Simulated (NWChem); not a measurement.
Isomers of C$_{2}$H$_{6}$F$_{2}$Si, each optimised at PBE0/def2-SVP with NWChem, gas phase unless a solvent is named. Flexible species stand in one conformer each, which need not be the lowest.  Relative energies count from the lowest isomer at each level and are electronic, without zero-point energy, on those geometries.

A: FC(F)([SiH3])C
B: C[Si](C)(F)F
C: C[C@@H](F)[SiH2]F
D: C[SiH2]C(F)F

```json
[
 {"quantity": "relative energy, PBE0/def2-SVP (kcal/mol)", "A": "102.6", "B": "0.0", "C": "69.8", "D": "100.0"},
 {"quantity": "relative energy, B3LYP/def2-SVP (kcal/mol)", "A": "102.3", "B": "0.0", "C": "68.7", "D": "100.2"},
 {"quantity": "dipole (D), PBE0/def2-SVP", "A": "1.92", "B": "2.51", "C": "2.59", "D": "1.49"}
]
```
